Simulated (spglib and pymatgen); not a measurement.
**ZnCuH₃ClO₃: a form to analyse**

An unreduced description of a crystal follows.

```
ZnCuH3ClO3
1.0
    5.58513    -6.50157     0.00000
    5.58513     0.00000     0.00000
   -0.17013     6.50157     6.01353
Cl Cu H O Zn
2 2 6 6 2
Cartesian
  2.45460   1.14961   3.76694
  5.75904  -2.10118   1.88951
  6.81432   2.77500   5.83499
  1.22919   6.02579   5.83499
  7.47002  -2.10118   4.02065
  5.13168  -0.71511   4.00134
  8.66709  -3.96589   1.65510
  5.13168   3.01432   4.00134
  3.08196  -0.23646   1.65510
  0.74363   1.14961   1.63580
  2.01290   4.40039   4.99009
  5.05034   2.88260   4.96736
  5.05034  -0.58339   4.96736
  3.16330  -0.36818   0.68909
  8.74843  -3.83417   0.68909
  6.20075  -5.35196   0.66636
  3.97562   4.40039   5.98930
  9.65303   1.14961   5.68068
```

Task: Reduce this cell to its standard setting and name the space group.

Result: Monoclinic, point group 2/m, Pearson symbol mP18; the primitive cell holds 18 atoms. Sites, in one of the equivalent choices of origin:

Space group P2₁/m (No. 11); a = 5.585 Å, b = 6.502 Å, c = 6.016 Å, α = γ = 90.00°, β = 91.62°

```csv
atom,site,symmetry,x,y,z
Zn,2e,m,0.0075,0.7500,0.4743
Cu,2d,-1,0.5000,0.5000,0.5000
H,2e,m,0.6082,0.2500,0.1983
H,4f,1,0.1894,0.0368,0.1951
Cl,2e,m,0.2911,0.2500,0.8439
O,2e,m,0.6360,0.2500,0.3595
O,4f,1,0.1798,0.0165,0.3557
```

Coordinates from mp-1105196 of the Materials Project (computed, not measured). Analysis: spglib and pymatgen, 0.01 Å.
